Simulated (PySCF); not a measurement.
A structure optimised at PBE-D3(BJ)/def2-SVP, used in a PySCF frequency run:

```
C
H 1 1.1173
O 1 1.4485 2 110.24
C 1 1.5192 2 110.42 3 125.60
H 4 1.1076 1 110.37 2 -61.91
H 4 1.1083 5 108.95 1 -120.50
H 4 1.1086 5 108.37 6 -118.10
C 1 1.5592 2 109.32 3 -108.03
O 8 1.2036 1 129.81 2 -67.75
Si 3 1.7141 1 99.20 2 -112.93
H 10 1.5058 3 113.91 1 -119.58
H 10 1.5060 11 108.78 3 128.61
```
Charge 0, spin multiplicity 1.

Q: Write its SMILES and formula.

A: C[C@H]1O[SiH2]C1=O, C3H6O2Si

Q: What are its rotational constants (standard atomic weights)?

A: 3.8345, 2.9408, 1.8381 GHz
